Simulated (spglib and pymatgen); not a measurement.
```cif
data_Li3Mg3
_chemical_formula_sum 'Li3 Mg3'
_space_group_name_H-M_alt 'R-3m :H'
_space_group_IT_number 166
_space_group_name_Hall '-R 3 2"'
_cell_length_a 3.09150
_cell_length_b 3.09150
_cell_length_c 15.24316
_cell_angle_alpha 90.000
_cell_angle_beta 90.000
_cell_angle_gamma 120.000
loop_
_atom_site_label
_atom_site_type_symbol
_atom_site_symmetry_multiplicity
_atom_site_Wyckoff_symbol
_atom_site_fract_x
_atom_site_fract_y
_atom_site_fract_z
_atom_site_occupancy
Li1 Li 3 a 0.00000 0.00000 0.00000 1
Mg1 Mg 3 b 0.00000 0.00000 0.50000 1
```

Question: What layers does a cut along (100) meet, and what is the surface unit cell?

Answer: Surface mesh 3.091 Å × 15.243 Å, angle 90.0°, area 47.12 Å². The stacking repeats (up to a lateral shift) every 0.892 Å. Layers (atoms within 0.1 Å grouped), per mesh:

| layer | height (Å) | atoms | gap to next (Å) |
|---|---|---|---|
| 1 | 0.00 | Mg Li | 0.89 |

The structure is the DFT-relaxed one (GGA, GGA+U or r2SCAN) of Materials Project entry mp-1094578. (spglib and pymatgen; tolerance 0.01 Å.)
